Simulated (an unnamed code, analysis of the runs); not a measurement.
# Conductance against length: 1,4-phenylene with direct metal-carbon ends, between Au (111) faces with adatoms, and longer members, part 2 of 3

Wanted: G and thermopower along the series, and a fit against length.

unnamed code; DFT PBE, plane waves, PAW; relaxation of a junction, electrodes held but for their tips (the session's first sound run).

So far. Step 2 (Relaxing the junction, 84 atoms, units 1): The largest force component on a free atom ends at 0.019 eV/Å, under the limit of 0.05. The apex atoms end 6.89 Å apart, and their nearest bridge atoms lie at 2.03 Å (Au–C) and 2.03 Å (Au–C).

## 3. The open system, 84 atoms, units 1

This step: DFT PBE, plane waves, PAW; transmission of a junction between electrodes (unnamed code).

The cell is now read as a scatterer between two semi-infinite leads, named by two sites one period apart. The scattering states in its self-consistent potential are matched to the leads' states at each energy. A mesh across the current samples the surface zone of the faces.

The input, input.yaml:

```yaml
crystal:
  lattice:
    - [8.8246926292, 0.0, 0.0]
    - [4.4123463146, 7.6424079975, 0.0]
    - [0.0, 0.0, 28.1609966707]
  atoms:
    - { symbol: Au, position: [0.722222222, 0.722222222, -1.4e-09] }
    - { symbol: Au, position: [0.722222222, 0.055555556, -1.4e-09] }
    - { symbol: Au, position: [0.722222222, 0.388888889, -1.4e-09] }
    - { symbol: Au, position: [0.055555556, 0.722222222, -1.4e-09] }
    - { symbol: Au, position: [0.0555555555, 0.055555556, -1.4e-09] }
    - { symbol: Au, position: [0.0555555555, 0.388888889, -1.4e-09] }
    - { symbol: Au, position: [0.388888889, 0.722222222, -1.4e-09] }
    - { symbol: Au, position: [0.3888888885, 0.055555556, -1.4e-09] }
    - { symbol: Au, position: [0.388888889, 0.388888889, -1.4e-09] }
    - { symbol: Au, position: [0.8333333335, 0.833333333, 0.0852873606] }
    - { symbol: Au, position: [0.833333333, 0.166666667, 0.0852873606] }
    - { symbol: Au, position: [0.833333333, 0.5, 0.0852873606] }
    - { symbol: Au, position: [0.166666667, 0.833333333, 0.0852873606] }
    - { symbol: Au, position: [0.1666666665, 0.166666667, 0.0852873606] }
    - { symbol: Au, position: [0.166666667, 0.5, 0.0852873606] }
    - { symbol: Au, position: [0.5, 0.833333333, 0.0852873606] }
    - { symbol: Au, position: [0.5, 0.166666667, 0.0852873606] }
    - { symbol: Au, position: [0.5, 0.5, 0.0852873606] }
    - { symbol: Au, position: [0.9444444445, 0.944444444, 0.1705747226] }
    - { symbol: Au, position: [0.944444444, 0.277777778, 0.1705747226] }
    - { symbol: Au, position: [0.9444444445, 0.611111111, 0.1705747226] }
    - { symbol: Au, position: [0.277777778, 0.944444444, 0.1705747226] }
    - { symbol: Au, position: [0.277777778, 0.277777778, 0.1705747226] }
    - { symbol: Au, position: [0.277777778, 0.611111111, 0.1705747226] }
    - { symbol: Au, position: [0.6111111115, 0.944444444, 0.1705747226] }
    - { symbol: Au, position: [0.611111111, 0.277777778, 0.1705747226] }
    - { symbol: Au, position: [0.611111111, 0.611111111, 0.1705747226] }
    - { symbol: Au, position: [0.0555555555, 0.055555556, 0.2558620846] }
    - { symbol: Au, position: [0.0555555555, 0.388888889, 0.2558620846] }
    - { symbol: Au, position: [0.055555556, 0.722222222, 0.2558620846] }
    - { symbol: Au, position: [0.3888888885, 0.055555556, 0.2558620846] }
    - { symbol: Au, position: [0.388888889, 0.388888889, 0.2558620846] }
    - { symbol: Au, position: [0.388888889, 0.722222222, 0.2558620846] }
    - { symbol: Au, position: [0.722222222, 0.055555556, 0.2558620846] }
    - { symbol: Au, position: [0.722222222, 0.388888889, 0.2558620846] }
    - { symbol: Au, position: [0.722222222, 0.722222222, 0.2558620846] }
    - { symbol: Au, position: [0.4987623217, 0.5024753566, 0.3350987918] }
    - { symbol: C, position: [0.4998318646, 0.5003362707, 0.4072921553] }
    - { symbol: C, position: [0.3629950483, 0.5001951609, 0.4324484754] }
    - { symbol: C, position: [0.3631902093, 0.4998048391, 0.4822641597] }
    - { symbol: C, position: [0.5001681354, 0.4996637293, 0.5074204799] }
    - { symbol: C, position: [0.6370049517, 0.4998048391, 0.4822641597] }
    - { symbol: C, position: [0.6368097907, 0.5001951609, 0.4324484754] }
    - { symbol: H, position: [0.2543720136, 0.5004044048, 0.4138908577] }
    - { symbol: H, position: [0.2547764184, 0.4995955952, 0.5008217774] }
    - { symbol: H, position: [0.7456279864, 0.4995955952, 0.5008217774] }
    - { symbol: H, position: [0.7452235816, 0.5004044048, 0.4138908577] }
    - { symbol: Au, position: [0.5012376783, 0.4975246434, 0.5796138433] }
    - { symbol: Au, position: [0.277777778, 0.277777778, 0.6588505506] }
    - { symbol: Au, position: [0.277777778, 0.611111111, 0.6588505506] }
    - { symbol: Au, position: [0.277777778, 0.944444444, 0.6588505506] }
    - { symbol: Au, position: [0.611111111, 0.277777778, 0.6588505506] }
    - { symbol: Au, position: [0.611111111, 0.611111111, 0.6588505506] }
    - { symbol: Au, position: [0.6111111115, 0.944444444, 0.6588505506] }
    - { symbol: Au, position: [0.944444444, 0.277777778, 0.6588505506] }
    - { symbol: Au, position: [0.9444444445, 0.611111111, 0.6588505506] }
    - { symbol: Au, position: [0.9444444445, 0.944444444, 0.6588505506] }
    - { symbol: Au, position: [0.388888889, 0.388888889, 0.7441379126] }
    - { symbol: Au, position: [0.388888889, 0.722222222, 0.7441379126] }
    - { symbol: Au, position: [0.3888888885, 0.055555556, 0.7441379126] }
    - { symbol: Au, position: [0.722222222, 0.388888889, 0.7441379126] }
    - { symbol: Au, position: [0.722222222, 0.722222222, 0.7441379126] }
    - { symbol: Au, position: [0.722222222, 0.055555556, 0.7441379126] }
    - { symbol: Au, position: [0.0555555555, 0.388888889, 0.7441379126] }
    - { symbol: Au, position: [0.055555556, 0.722222222, 0.7441379126] }
    - { symbol: Au, position: [0.0555555555, 0.055555556, 0.7441379126] }
    - { symbol: Au, position: [0.5, 0.5, 0.8294252746] }
    - { symbol: Au, position: [0.5, 0.833333333, 0.8294252746] }
    - { symbol: Au, position: [0.5, 0.166666667, 0.8294252746] }
    - { symbol: Au, position: [0.833333333, 0.5, 0.8294252746] }
    - { symbol: Au, position: [0.8333333335, 0.833333333, 0.8294252746] }
    - { symbol: Au, position: [0.833333333, 0.166666667, 0.8294252746] }
    - { symbol: Au, position: [0.166666667, 0.5, 0.8294252746] }
    - { symbol: Au, position: [0.166666667, 0.833333333, 0.8294252746] }
    - { symbol: Au, position: [0.1666666665, 0.166666667, 0.8294252746] }
    - { symbol: Au, position: [0.611111111, 0.611111111, 0.9147126366] }
    - { symbol: Au, position: [0.6111111115, 0.944444444, 0.9147126366] }
    - { symbol: Au, position: [0.611111111, 0.277777778, 0.9147126366] }
    - { symbol: Au, position: [0.9444444445, 0.611111111, 0.9147126366] }
    - { symbol: Au, position: [0.9444444445, 0.944444444, 0.9147126366] }
    - { symbol: Au, position: [0.944444444, 0.277777778, 0.9147126366] }
    - { symbol: Au, position: [0.277777778, 0.611111111, 0.9147126366] }
    - { symbol: Au, position: [0.277777778, 0.944444444, 0.9147126366] }
    - { symbol: Au, position: [0.277777778, 0.277777778, 0.9147126366] }
kpoints:
  mp_grid: { grid: [4, 4, 1] }
scf:
  occupations: { method: fermi_dirac, width: 0.1 }
hamiltonian:
  xc: pbe
output:
  transmission: { leads: [[75, 0]], e_range: [-0.7, 0.7], de: 0.035, kmesh: [4, 4] }
  dos: { projected: true, e_range: [-5, 4] }
  write_potential: true
  write_density: true
  volumetric_format: npy
```

Started as:

```bash
$ dft run input.yaml --threads 16 --pin off --max-ram 61440MiB --backend cuda --events-out ev --progress --plain --runs-dir out --max-vram 78GiB
```

Numbers of over 12 decimals in the logs are rounded to 6 here.

Log:

```text
[...]
Crystal: 84 atoms, lattice volume = 1899.231 Å³
Basis set: ecut = 420 eV, 37169 PW (Γ)
Bands: 861, of which v1, the nominal top of the filled ones, is band 717 counted from 1 (716 counted from 0)
Symmetry: 4 space group operations
[...]
k-points: 7 of 16
[...]
SCF iter   1: F=—  HF=-974611.885811 eV  |F-HF|=—  |Δ(HF+E_count)|=         —  Δρ=4.37e-3  dr2=1.76e1  ethr=1.77e-3  ⟨swp⟩=5.1  Hψ=21207  notcnv=0  defer=701
[...]
SCF iter   9: F=-974611.422347 eV  HF=-974611.422347 eV  |F-HF|=2.77e-8  |Δ(HF+E_count)|=   6.89e-8  Δρ=1.23e-6  dr2=5.39e-8  ethr=6.97e-12  ⟨swp⟩=14.4  Hψ=30330  notcnv=0
SCF 1 converged in 9 iterations: F = -974611.422347 eV  dr2 = 5.39e-8
[...]
transmission: 37 of 308 steps passed
transmission: 67 of 308 steps passed
[...]
transmission: 308 of 308 steps passed
[...]
SCF converged after 9 iterations
[...]
--- Transmission ---
  basis      : 595 plane waves across, 44 finite elements along
  points     : 7, standing for a mesh of 4 x 4
  on the GPU : 6 of these points; the CPU solved the others: they were too small for the GPU, or it had no memory for them, could not solve them or had refused or failed an earlier call
  filling    : by the input's occupations and mesh, since the crystals that have channels conduct as metals do. If one of these is a semiconductor, that mesh has misplaced its level
  energies   : 41 from -0.700000 to 0.700000 eV about the Fermi level, 0.035000 eV apart; the leads are filled to 0.000000 eV, and channels, transmission and decay are at 0.000000 eV
  crystal 0  : Au9, at the sites [75, 0], period 2.4018 Å, over 19.21 Å; its Hamiltonian steps by up to 20.2 meV
    offset         : up to 0.0000 Å between an atom of the period and one for which it stands
    filled         : 1.5 meV over the level at which it is neutral
    channels       : 7.687500e0 a spin
    conductance    : 8.8310e14 S/m² at 300 K; may be off by some 0.0 % by where its bands' edges are placed, 11.3 % from the k-mesh, 0.0 % from the distance to neutral
  junction   : crystal 0 to crystal 0, -0.50 to 25.26 Å
    transmission   : 1.484698e-1 a spin
    conductance    : 1.7327e13 S/m² at 300 K (1.6751e13 on every other point, 1.7272e13 on every other energy)
    error estimate : 0.3 % from the energy spacing and 0.3 % from band edges of the leads and from resonances (wavevectors taken as independent; lower de), 10.4 % from the k-mesh, 9.5 % from the steps of its leads' Hamiltonians or their offsets (lay more layers), 0.3 % from the distance to neutral
    resistance     : 5.6580e-2 Ω µm² beyond half of each lead's own
```

Elapsed: 5.6 min, on 1 × NVIDIA GB200 with 16 threads of Arm Neoverse V2, shared host; peak memory 15 GiB.

This step gave:

* energy at zero smearing: -974610.9329 eV
* transmission at the energy nearest the Fermi level, one spin: 0.1485
* step of the lead's Hamiltonian: 20.2 meV
* conductance of the junction: 0.1508 G₀
* conductance of the bulk lead, a 3×3 cell, mean over the mesh: 7.687 G₀
* channels of the bulk lead, one spin, mean over the mesh: 7.688

Table of transmission, one spin by energy, zero at the Fermi level:

energy (eV), transmission, one spin and a bar:
```
   -0.700      0.749 ##############################
   -0.665      0.672 ###########################
   -0.630      0.607 ########################
   -0.595      0.551 ######################
   -0.560      0.502 ####################
   -0.525      0.459 ##################
   -0.490      0.420 ################
   -0.420      0.356 #############
   -0.385      0.329 ############
   -0.350      0.303 ###########
   -0.315      0.282 ##########
   -0.280      0.262 ##########
   -0.245      0.244 #########
   -0.210      0.227 ########
   -0.175      0.212 #######
   -0.140      0.198 #######
   -0.105      0.184 ######
   -0.070      0.185 ######
   -0.035      0.159 #####
    0.000      0.148 #####
    0.035      0.138 ####
    0.070      0.131 ####
    0.105      0.153 #####
    0.140      0.126 ####
    0.175      0.105 ###
    0.210      0.087 ##
    0.245      0.082 ##
    0.280      0.078 ##
    0.315      0.076 ##
    0.350      0.077 ##
    0.385      0.089 ##
    0.420      0.231 ########
    0.490      0.158 #####
    0.525      0.053 #
    0.560      0.043 
    0.595      0.040 
    0.630      0.038 
    0.665      0.037 
    0.700      0.035
```

Table of open channels of the lead, one spin by energy, zero at the Fermi level:

| energy (eV) | open channels of the lead, one spin |
| --- | --- |
| -0.700 | 5.69 |
| -0.665 | 5.81 |
| -0.595 | 5.81 |
| -0.560 | 5.81 |
| -0.490 | 5.81 |
| -0.455 | 5.81 |
| -0.420 | 6.56 |
| -0.350 | 6.56 |
| -0.315 | 7.31 |
| -0.280 | 7.69 |
| -0.210 | 7.69 |
| -0.175 | 7.69 |
| -0.105 | 7.69 |
| -0.070 | 7.69 |
| -0.035 | 7.69 |
| 0.000 | 7.69 |
| 0.035 | 7.69 |
| 0.070 | 7.69 |
| 0.105 | 7.69 |
| 0.175 | 7.69 |
| 0.210 | 7.31 |
| 0.280 | 7.31 |
| 0.315 | 7.31 |
| 0.350 | 7.31 |
| 0.420 | 7.31 |
| 0.455 | 7.31 |
| 0.490 | 7.31 |
| 0.560 | 7.31 |
| 0.595 | 7.31 |
| 0.665 | 7.31 |
| 0.700 | 7.31 |

The planar mean of the electrostatic potential energy, less the Fermi level oscillates, so the rows of the table below give means over windows of 2.35 Å about each position, cut where the curve ends. Its maxima inside the range that stand out by 2 % of the span (Å: eV): 1.3: 0.636, 3.7: 0.856, 6.0: 0.969, 8.7: 3.25, 10.7: 4.82, 12.8: 4.24, 15.3: 4.79, 19.8: 0.911, 22.1: 0.935, 24.5: 0.844, 27.0: 0.905. Its minima: 2.3: -16.1, 4.8: -16.2, 7.2: -16.0, 9.4: 2.83, 11.9: 2.22, 13.9: 2.23, 18.6: -15.9, 20.8: -15.9, 23.5: -15.9, 25.8: -16.2.

Table of planar mean of the electrostatic potential energy, less the Fermi level by z; means over each step:

z (Å), planar mean of the electrostatic potential energy, less the Fermi level (eV) and a bar from the least value:
```
     1.18       -7.7 
     3.53       -7.7 
     5.88       -7.6 
     8.23       -3.4 ###########
    10.58        3.8 ##############################
    12.93        2.9 ############################
    15.28        3.8 ##############################
    17.63       -4.1 #########
    19.98       -7.7 
    22.33       -7.7 
    24.68       -7.7 
    27.03       -7.0 ##
```

By hand: the program gives 1.7327 × 10^13 S/m² over the cell's cross-section of 67.44 Å² = 6.744 × 10^-19 m², so one cell conducts 1.169 × 10^-5 S. Divided by G0 = 2e²/h = 7.748 × 10^-5 S this is 0.151 G0, a resistance of 85.6 kΩ.

The conductance is 0.151 G₀. The value hangs on where a semilocal functional puts the molecule's levels, which is known only roughly. The lead's Hamiltonian steps by 20.2 meV, which the program lets pass, though it counts in the error estimate. The largest term of the program's error estimate is 10 %, from the k-mesh.

## 4. Landauer integrals, 84 atoms

This step: Landauer integrals over the computed T(E), interpolated linearly between its energies (analysis of the runs above).

Conductance and thermopower are moments of T(E) over the thermal window; sliding the window along E stands for a gate that leaves T(E) rigid.

Numbers from this step:

| Property | Result |
| --- | --- |
| conductance at 300 K, interpolated from T(E) | 0.1517 G₀ |
| thermopower at 300 K | 13.98 μV/K |
| Lorenz number over L0 | 1.038 |

T(E) held rigid; rough near sharp steps of T(E). The conductance at 300 K by shift of the leads' level:

| shift of the leads' level (eV) | conductance at 300 K (G₀) |
| --- | --- |
| -0.350 | 0.306 |
| -0.300 | 0.275 |
| -0.250 | 0.248 |
| -0.200 | 0.224 |
| -0.150 | 0.203 |
| -0.100 | 0.186 |
| -0.050 | 0.169 |
| 0.000 | 0.152 |
| 0.050 | 0.141 |
| 0.100 | 0.136 |
| 0.150 | 0.119 |
| 0.200 | 0.0978 |
| 0.250 | 0.0850 |
| 0.300 | 0.0819 |
| 0.350 | 0.0948 |

T(E) held rigid; rough near sharp steps of T(E). The thermopower at 300 K by shift of the leads' level:

| shift of the leads' level (eV) | thermopower at 300 K (μV/K) |
| --- | --- |
| -0.350 | 16.2 |
| -0.300 | 15.5 |
| -0.250 | 15.1 |
| -0.200 | 14.6 |
| -0.150 | 13.6 |
| -0.100 | 13.0 |
| -0.050 | 15.5 |
| 0.000 | 14.0 |
| 0.050 | 8.14 |
| 0.100 | 11.0 |
| 0.150 | 24.2 |
| 0.200 | 25.3 |
| 0.250 | 13.0 |
| 0.300 | -7.30 |
| 0.350 | -37.8 |

The two levels move by half the bias each and T(E) is held rigid. Current from the zero-bias T(E) against bias:

| bias (V) | current from the zero-bias T(E) (μA) |
| --- | --- |
| 0.000 | 0 |
| 0.100 | 1.18 |
| 0.200 | 2.41 |
| 0.300 | 3.66 |
| 0.400 | 4.91 |
| 0.500 | 6.17 |
| 0.600 | 7.50 |
| 0.700 | 8.96 |
| 0.800 | 10.7 |

By hand, Mott's formula: S = −(π²k²T/3e) d ln T/dE, and π²k²T/3e = 7.33 μV/K × eV at 300 K. The computed T is 0.185 at -0.070 eV and 0.131 at +0.070 eV, so d ln T/dE ≈ -2.46 per eV and S ≈ 18.0 μV/K, against 14.0 from the integrals. The two differ since ln T is not straight over the thermal window.

The thermopower is 14.0 μV/K. The Lorenz ratio is 1.04, where the Wiedemann-Franz law gives 1. These values rest on a semilocal level alignment and on the mesh across the current. Moving the level by up to 0.1 eV either way gives 8.1 to 15 μV/K.

## 5. Relaxation of the scattering region, 96 atoms, units 2

This step: DFT PBE, plane waves, PAW; relaxation of a junction, electrodes held but for their tips (unnamed code).

System of this step: oligo(phenylene ethynylene) of 2 rings with direct metal-carbon ends, between Au (111) faces with adatoms. The cell holds 96 atoms: 74 Au, 14 C and 8 H. Its edges and angles: a = 8.825 Å, b = 8.825 Å, c = 35.020 Å, α = 90.0°, β = 90.0°, γ = 60.0°. Electrodes: Au (111) 3x3 face with an adatom; the apex atoms were set 13.741 Å apart; the free molecule is C(#Cc1ccccc1)c1ccccc1. Regions: lower lead, 37 atoms (37 Au); bridge, 22 atoms (14 C and 8 H); upper lead, 37 atoms (37 Au). The structure is stacked along c, and the current runs across the ab planes.

The bridge and the electrodes' tips relax, while 72 atoms stay at the lead's spacing, so that the ends still repeat as a lead.

The input, input.yaml:

```yaml
crystal:
  lattice:
    - [8.8246926292, 0.0, 0.0]
    - [4.4123463146, 7.6424079975, 0.0]
    - [0.0, 0.0, 35.0202794409]
  atoms:
    - { symbol: Au, position: [0.722222222, 0.722222222, 0.0] }
    - { symbol: Au, position: [0.722222222, 0.055555556, 0.0] }
    - { symbol: Au, position: [0.722222222, 0.388888889, 0.0] }
    - { symbol: Au, position: [0.055555556, 0.722222222, 0.0] }
    - { symbol: Au, position: [0.055555556, 0.055555556, 0.0] }
    - { symbol: Au, position: [0.055555556, 0.388888889, 0.0] }
    - { symbol: Au, position: [0.388888889, 0.722222222, 0.0] }
    - { symbol: Au, position: [0.388888889, 0.055555556, 0.0] }
    - { symbol: Au, position: [0.388888889, 0.388888889, 0.0] }
    - { symbol: Au, position: [0.833333333, 0.833333333, 0.068582466] }
    - { symbol: Au, position: [0.833333333, 0.166666667, 0.068582466] }
    - { symbol: Au, position: [0.833333333, 0.5, 0.068582466] }
    - { symbol: Au, position: [0.166666667, 0.833333333, 0.068582466] }
    - { symbol: Au, position: [0.166666667, 0.166666667, 0.068582466] }
    - { symbol: Au, position: [0.166666667, 0.5, 0.068582466] }
    - { symbol: Au, position: [0.5, 0.833333333, 0.068582466] }
    - { symbol: Au, position: [0.5, 0.166666667, 0.068582466] }
    - { symbol: Au, position: [0.5, 0.5, 0.068582466] }
    - { symbol: Au, position: [0.944444444, 0.944444444, 0.137164932] }
    - { symbol: Au, position: [0.944444444, 0.277777778, 0.137164932] }
    - { symbol: Au, position: [0.944444444, 0.611111111, 0.137164932] }
    - { symbol: Au, position: [0.277777778, 0.944444444, 0.137164932] }
    - { symbol: Au, position: [0.277777778, 0.277777778, 0.137164932] }
    - { symbol: Au, position: [0.277777778, 0.611111111, 0.137164932] }
    - { symbol: Au, position: [0.611111111, 0.944444444, 0.137164932] }
    - { symbol: Au, position: [0.611111111, 0.277777778, 0.137164932] }
    - { symbol: Au, position: [0.611111111, 0.611111111, 0.137164932] }
    - { symbol: Au, position: [0.055555556, 0.055555556, 0.205747398] }
    - { symbol: Au, position: [0.055555556, 0.388888889, 0.205747398] }
    - { symbol: Au, position: [0.055555556, 0.722222222, 0.205747398] }
[... 60 atom lines left out ...]
    - { symbol: Au, position: [0.944444444, 0.611111111, 0.931417534] }
    - { symbol: Au, position: [0.944444444, 0.944444444, 0.931417534] }
    - { symbol: Au, position: [0.944444444, 0.277777778, 0.931417534] }
    - { symbol: Au, position: [0.277777778, 0.611111111, 0.931417534] }
    - { symbol: Au, position: [0.277777778, 0.944444444, 0.931417534] }
    - { symbol: Au, position: [0.277777778, 0.277777778, 0.931417534] }
kpoints:
  mp_grid: { grid: [2, 2, 1] }
scf:
  occupations: { method: fermi_dirac, width: 0.1 }
hamiltonian:
  xc: pbe
relax:
  constraints:
    - { sites: [0, 1, 2, 3, 4, 5, 6, 7, 8, 9, 10, 11, 12, 13, 14, 15, 16, 17, 18, 19, 20, 21, 22, 23, 24, 25, 26, 27, 28, 29, 30, 31, 32, 33, 34, 35, 60, 61, 62, 63, 64, 65, 66, 67, 68, 69, 70, 71, 72, 73, 74, 75, 76, 77, 78, 79, 80, 81, 82, 83, 84, 85, 86, 87, 88, 89, 90, 91, 92, 93, 94, 95] }
  f_tol: 0.05
  max_steps: 35
```

Log:

```text
[...]
SCF 1 converged in 11 iterations: F = -976677.931010 eV  dr2 = 5.17e-5
[...]
relax step   1: F+E_penalty+E_count = -976677.93101033 eV  Δ(F+E_penalty+E_count) = +0.000e0 eV  max|allowed force component| = 2.303e0 eV/Å  Δτ_max = 0.0000 Å  (11 SCF iters, dr2 threshold 6.25e-5 eV, accepted)
[...]
- { symbol: Au, position: [0.277778, 0.611111, 0.725670] }
    - { symbol: Au, position: [0.277778, 0.944444, 0.725670] }
    - { symbol: Au, position: [0.611111, 0.277778, 0.725670] }
    - { symbol: Au, position: [0.611111111, 0.611111, 0.725670] }
    - { symbol: Au, position: [0.611111, 0.944444, 0.725670] }
    - { symbol: Au, position: [0.944444, 0.277778, 0.725670] }
[...]
- { symbol: Au, position: [0.944444, 0.277778, 0.931418] }
    - { symbol: Au, position: [0.277778, 0.611111, 0.931418] }
    - { symbol: Au, position: [0.277778, 0.944444, 0.931418] }
    - { symbol: Au, position: [0.277778, 0.277778, 0.931418] }
[key lines of the parts left out:]
SCF converged after 5 iterations
```

Run time: 6.6 s. Hardware: 1 × NVIDIA GB200 with 16 threads; peak memory 1.9 GiB; 19 s of CPU time.

Step by step:

| step | energy less that of the first step (eV) | largest force component (eV/Å) |
| --- | --- | --- |
| 1 | 0.0000 | 2.3031 |
| 2 | -0.0594 | 0.6784 |
| 3 | -0.0734 | 0.1004 |
| 4 | -0.0740 | 0.0312 |

The atoms that moved most (Å):

| atom | dx | dy | dz | length |
| --- | --- | --- | --- | --- |
| C49 | 0.000 | -0.006 | 0.030 | 0.031 |
| C38 | 0.000 | 0.006 | -0.030 | 0.031 |
| Au60 | 0.000 | -0.021 | 0.011 | 0.024 |
| Au37 | 0.000 | 0.021 | -0.011 | 0.024 |
| C51 | -0.005 | -0.002 | 0.018 | 0.019 |
| C40 | -0.005 | 0.002 | -0.018 | 0.019 |
| C42 | 0.005 | 0.002 | -0.018 | 0.019 |
| C47 | 0.005 | -0.002 | 0.018 | 0.019 |

The largest force component on a free atom ends at 0.031 eV/Å, under the limit of 0.05. The apex atoms end 13.76 Å apart, and their nearest bridge atoms lie at 2.03 Å (Au–C) and 2.03 Å (Au–C).

[end of part 2 of 3]

[Logs are printed without paths, hosts, clocks, repeated set-up lines and the standing remarks that a program may print on its own settings, such as how far it seeks lower states.]

[Hosts, paths, dates, database ids (printed as entryN), source tags and the programs' standing remarks are cut or masked in the printed files.]
